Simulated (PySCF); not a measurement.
Gas-phase reaction: 2 GeF3 + GeH3F + F2 ⇌ 3 GeHF3

Method: PySCF energies (xtb for GFN2) plus ideal-gas RRHO corrections (1 bar). † marks an energy on the PBE0/def2-TZVP geometry and frequencies; other levels use their own. MP2 freezes the core. 6-31G* has spherical d functions here. Open shells (unrestricted): GeF3 (multiplicity 2); the rest are closed-shell singlets. GFN2 has no spin-polarisation term. B3LYP is the form with VWN-RPA correlation. Ge: all electrons, no relativistic terms. GeF3, GeHF3: computed as isolated molecules; such fragments, hydroxides, amides, oligomers or adducts are transient or little studied in the gas. MP2 isn't extrapolated to the basis-set limit; its ΔH°(298 K) is -992.7 kJ in def2-SVP and -1010.0 kJ in def2-TZVPP. The harmonic model lacks anharmonicity and excited electronic states, which grow with temperature; levels with a mode under 35 cm⁻¹ are left out.

ΔH° and ΔS° at 298 K: B3LYP/6-31G* -887 kJ, -171 J/K; B3LYP/def2-TZVP† -910 kJ, -170 J/K; GFN2-xTB -701 kJ, -188 J/K; HF/6-31G* -935 kJ, -171 J/K; HF/def2-TZVP† -965 kJ, -170 J/K; MP2/def2-SVP† -993 kJ, -170 J/K.

### Question
With the heat capacities included, give log10 K (1 bar) at 500, 1200, 1800, 2000, 2500 K from B3LYP/6-31G*, B3LYP/def2-TZVP†, GFN2-xTB, HF/6-31G*, HF/def2-TZVP†, MP2/def2-SVP†.

### Answer
```
T (K)  B3LYP/6-31G*  B3LYP/def2-TZVP†  GFN2-xTB  HF/6-31G*  HF/def2-TZVP†  MP2/def2-SVP†
-----  ------------  ----------------  --------  ---------  -------------  -------------
500            83.8              86.2      63.4       88.8           91.9           94.9
1200           29.9              31.0      21.0       32.0           33.4           34.6
1800           17.2              17.9      11.0       18.6           19.5           20.4
2000           14.7              15.4       9.0       15.9           16.8           17.5
2500           10.1              10.7       5.4       11.1           11.9           12.4
```
